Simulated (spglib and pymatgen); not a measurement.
```
SrEuTiNbO6
1.0
    0.00000     4.01865     4.01865
    4.01865     0.00000     4.01865
    4.01865     4.01865     0.00000
Sr Eu Ti Nb O
1 1 1 1 6
Direct
  0.75000   0.75000   0.75000
  0.25000   0.25000   0.25000
  0.50000   0.50000   0.50000
  0.00000   0.00000   0.00000
  0.74740   0.25260   0.25260
  0.74740   0.74740   0.25260
  0.25260   0.74740   0.74740
  0.25260   0.25260   0.74740
  0.25260   0.74740   0.25260
  0.74740   0.25260   0.74740
```

Question: Compute the reciprocal basis b1, b2, b3 (a_i·b_j = 2π δ_ij).

Answer: rows in 1/Å:
```
-0.7818   0.7818   0.7818
 0.7818  -0.7818   0.7818
 0.7818   0.7818  -0.7818
```

Zone volume 1.911 Å⁻³.

Question: Reduce the Γ-centred 10×10×10 Monkhorst–Pack mesh by symmetry and time reversal: how many points are left?

Answer: 47 of 1000.

Question: Give a standard band path and its points in this reciprocal basis.

Answer: Several could match; the one computed here: the path of Hinuma et al. (seekpath, lattice type cF2): Γ–X, X–U, K–Γ, Γ–L, L–W, W–X.

| point | k1 | k2 | k3 |
|---|---|---|---|
| Γ | 0.0000 | 0.0000 | 0.0000 |
| X | 0.5000 | 0.0000 | 0.5000 |
| U | 0.6250 | 0.2500 | 0.6250 |
| K | 0.3750 | 0.3750 | 0.7500 |
| L | 0.5000 | 0.5000 | 0.5000 |
| W | 0.5000 | 0.2500 | 0.7500 |

Coordinates from mp-1519324 of the Materials Project (computed, not measured). Worked out with spglib and pymatgen to 0.01 Å.
